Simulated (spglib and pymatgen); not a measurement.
**Ti2ZnN: one structure**

Space group Cmcm (No. 63); a = 3.0013 Å, b = 16.2279 Å, c = 4.1505 Å, α = 90.00°, β = 90.00°, γ = 90.00°

```tsv
atom	site	symmetry	x	y	z
Ti	4c	m2m	0.0000	0.2112	0.2500
Ti	4c	m2m	0.0000	0.3884	0.2500
Zn	4c	m2m	0.0000	0.0404	0.2500
N	4c	m2m	0.0000	0.1995	0.7500
```

Task: Compute the powder pattern for neutron radiation (λ = 1.5401 Å).

Result: Simulated powder pattern, neutron, λ = 1.5401 Å (kinematic, ideal powder, no thermal factors, coherent scattering alone; the 30 strongest lines at most, above 1 %, up to 2θ = 90°):

| 2θ (°) | I/Imax (%) | hkl |
|---|---|---|
| 21.88 | 15 | (040) |
| 30.25 | 34 | (110) |
| 30.78 | 100 | (041) |
| 37.35 | 75 | (111) |
| 39.73 | 18 | (061) |
| 40.63 | 31 | (131) |
| 43.56 | 5.6 | (002) |
| 44.62 | 11 | (080) |
| 46.61 | 9.4 | (151) |
| 49.26 | 6.9 | (042) |
| 49.99 | 18 | (081) |
| 53.95 | 25 | (112) |
| 64.12 | 12 | (082) |
| 64.23 | 42 | (191) |
| 66.34 | 4.3 | (240) |
| 70.58 | 50 | (241) |
| 72.04 | 24 | (043) |
| 75.25 | 26 | (1 11 1) |
| 75.86 | 25 | (113) |
| 75.97 | 13 | (261) |
| 77.39 | 6.5 | (063) |
| 77.98 | 11 | (133) |
| 78.58 | 4.6 | (202) |
| 79.33 | 9.3 | (280) |
| 82.17 | 4.2 | (153) |
| 82.77 | 6.6 | (242) |
| 83.32 | 17 | (281) |
| 83.84 | 18 | (1 13 0) |
| 84.71 | 8.5 | (083) |
| 87.80 | 5.6 | (1 13 1) |

Structure: Materials Project mp-1014227, relaxed with DFT. Analysis: spglib and pymatgen, 0.01 Å.
